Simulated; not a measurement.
DFT, PBE, plane waves, the program's default PAW files: SrTl2Pd, atoms displaced (from the phase in space group 63, mp-1079862) (Sr2Pd2Tl4), 8 atoms. Basis and mesh were picked for this test and aren't claimed converged.

* **cell**: 6.05, 6.05, 8.27 Å; 90, 90, 136.7°
* **distance to the nearest atom**: 2.85 to 3.19 Å
* **task**: md
* **k mesh**: 4×4×2
* **hamiltonian.xc**: pbe
* **kind of files**: paw
* **scf.occupations.method**: fermi_dirac
* **scf.occupations.width**: 0.1 eV
* **output.forces**: true
* **md.timestep**: 1 fs
* **md.n_steps**: 12
* **md.ensemble**: nve
* **md.temperature**: 300 K
* **md.initial_velocities**: maxwell_boltzmann
* **md.seed**: 7
* **binding of workers (--pin)**: off
* **k-point pools (--kpoint-pools)**: 1
* **memory maximum (--max-ram)**: 8GiB
* **accuracy**: medium (default)
* **basis.precision**: auto (default)
* **basis.xc_grid**: 2 (default)
* **scf.mixing.preconditioner**: auto (default)
* **scf.convergence.dr2_threshold**: 8e-09 (default)
* **scf.lower_state_search**: light (default)
* **k-points after symmetry**: 20
* **bands at the start**: 65
* **electrons**: 108
* **plane waves at Γ**: 4067
* **cutoff (eV)**: 420
* **FFT grid**: 45×45×60
* **symmetry operations**: 1

One run each.

All on 4 threads. Base settings, kept where nothing else is said: scf.eigensolver.kind = auto (default), scf.mixing.algorithm = auto (default) (md.density_extrapolation not set). The settings tried:
- scf.mixing.algorithm = broyden
- scf.mixing.algorithm = anderson
- md.density_extrapolation = transplant
- md.density_extrapolation = second_order
- scf.eigensolver.kind = davidson
- md.density_extrapolation = none
- the base settings

**Question.** Name the extremes by SCF iterations (all cycles of the run, searches included): fewest, most, and any that don't converge.

**Answer.** Fewest SCF iterations (all cycles of the run, searches included), with those close behind: scf.eigensolver.kind = davidson (58); the base settings (61). Most among those that reach the base run's result: md.density_extrapolation = none (116). All converged.

| setting | SCF iterations (all cycles of the run, searches included) | applications of H to a band | end |
|---|---|---|---|
| scf.eigensolver.kind = davidson | 58 | 257167 | converged |
| the base settings | 61 | 176564 | converged |
| scf.mixing.algorithm = anderson | 67 | 191477 | converged |
| scf.mixing.algorithm = broyden | 68 | 194165 | converged |
| md.density_extrapolation = second_order | 80 | 209548 | converged |
| md.density_extrapolation = transplant | 80 | 233819 | converged |
| md.density_extrapolation = none | 116 | 298001 | converged |

An iteration's cost differs between solvers, so these counts don't give the time.

Keys are those of the program.
